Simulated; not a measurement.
Calculation: frozen-core CCSD(T)/cc-pVTZ // PBE0-D3(BJ)/def2-TZVP.

Input for the program:
```yaml
crystal:
  periodic: [false, false, false]
  atoms:
    - { symbol: Al, position_ang: [-0.000248, 0.549049, -0.000001] }
    - { symbol: H, position_ang: [-1.373851, -0.275144, 0.000005] }
    - { symbol: H, position_ang: [1.374098, -0.273906, -0.000004] }
basis:
  gaussian: { orbitals: cc-pVTZ }
correlation:
  method: ccsd_t
magnetization:
  spin_polarized: true
  initial_magnetization: 1
```

Output:

```
Functional definition: HF
367 factors; integrals over basis functions are off by at most 7.9e-4 eV
mean field evaluation 1: about -6612.6562 eV, gradient 6.3e0 eV
mean field evaluation 2: about -6612.6597 eV, gradient 6.3e0 eV
mean field evaluation 4: about -6613.3458 eV, gradient 6.8e-1 eV
mean field evaluation 8: about -6613.3594 eV, gradient 4.1e-3 eV
mean field evaluation 16: about -6613.3519 eV, gradient 2.9e-1 eV
mean field evaluation 32: about -6611.2244 eV, gradient 2.1e0 eV
mean field -6613.35944280 eV, -243.0364768268 hartree, gradient 1.0e-6 eV, S^2 0.754333; 1 other end points of the search recorded, 0 dependent functions left out
determinant -6613.35944280 eV, -243.0364768268 hartree, with singles and doubles -6615.80181907 eV, -243.1262324993 hartree
determinant -6611.35763777 eV, -242.9629118489 hartree, with singles and doubles -6614.01859760 eV, -243.0607003191 hartree
5 core orbitals not correlated
reference -6613.35944280 eV, -243.0364768268 hartree; 3, 2 occupied and 54, 55 virtual orbitals, 367 factors
second order -1.84883768 eV of doubles, -0.00000000 eV of singles
cycle   1  -2.35503191 eV  change   -1.8e-1 eV  update   1.8e-2
cycle   2  -2.35989363 eV  change   -4.9e-3 eV  update   5.3e-3
cycle   3  -2.36310722 eV  change   -3.2e-3 eV  update   2.2e-3
cycle   4  -2.36427014 eV  change   -1.2e-3 eV  update   6.6e-4
cycle   5  -2.36443182 eV  change   -1.6e-4 eV  update   2.2e-4
cycle   6  -2.36446316 eV  change   -3.1e-5 eV  update   9.0e-5
cycle   7  -2.36449099 eV  change   -2.8e-5 eV  update   3.2e-5
cycle   8  -2.36449258 eV  change   -1.6e-6 eV  update   9.5e-6
cycle   9  -2.36449149 eV  change    1.1e-6 eV  update   3.0e-6
perturbative correction -0.04139285 eV, -0.0015211590 hartree
Total energy: -6615.76532713 eV, -243.1248914452 hartree
```

Cost: around 1.7 core-seconds (rough).
